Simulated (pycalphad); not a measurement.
Computed with pycalphad from the COST 507 light-alloy database (1999), at 1 atm. The database dates from 1999; later assessments differ in places, in temperatures and in the compounds included. Diffusion is slow at the low end, where real alloys seldom reach equilibrium.

Question: How does the equilibrium phase assembly of Mg-0.5208Cu-0.8292Al (wt.%) change on cooling from 777 °C to 77 °C?

Answer: 
| T (°C) | phases above | phases below |
|---|---|---|
| 643.9 | liquid | hcp + liquid |
| 525.6 | hcp + liquid | hcp + LAVES_C15 + liquid |
| 525.2 | hcp + LAVES_C15 + liquid | hcp + LAVES_C15 |
| 359.1 | hcp + LAVES_C15 | hcp + LAVES_C15 + LAVES_C36 |
| 354.5 | hcp + LAVES_C15 + LAVES_C36 | hcp + LAVES_C36 |
| 198.8 | hcp + LAVES_C36 | hcp + LAVES_C36 + QPHASE |
| 160.5 | hcp + LAVES_C36 + QPHASE | hcp + QPHASE |
Changes were sought between steps of 20 K, so a narrower field can be missed.

Database names, with the compositions (at.%) that they take in these runs: LAVES_C15: Cu 39-41 Mg 33 Al 25-28; LAVES_C36: Al 32-36 Cu 31-35 Mg 33; QPHASE: Al 44 Mg 38 Cu 19.
